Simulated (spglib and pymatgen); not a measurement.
## LiV(SiO3)2 in C2/c

Space group C2/c (No. 15); a = 9.6282 Å, b = 8.5926 Å, c = 5.3185 Å, α = γ = 90.00°, β = 109.93°

| atom | site | symmetry | x | y | z |
|---|---|---|---|---|---|
| Li | 4e | 2 | 0.0000 | 0.7414 | 0.2500 |
| V | 4e | 2 | 0.0000 | 0.0954 | 0.2500 |
| Si | 8f | 1 | 0.2029 | 0.4098 | 0.2275 |
| O | 8f | 1 | 0.1168 | 0.0863 | 0.6579 |
| O | 8f | 1 | 0.3554 | 0.0039 | 0.0630 |
| O | 8f | 1 | 0.1298 | 0.2410 | 0.1693 |

Q: How many optical modes are there at Γ, of which symmetry, and which show in IR and Raman spectra?

A: Point group 2/m, 20 atoms in the primitive cell, 60 modes. Γ = 14Ag + 16Bg + 14Au + 16Bu. Acoustic: Au + 2Bu. IR active: 13Au + 14Bu. Raman active: 14Ag + 16Bg. Silent: none. (Labels as in phonopy's character tables, standard setting.)

Coordinates from mp-19043 of the Materials Project (computed, not measured). Worked out with spglib and pymatgen to 0.01 Å.
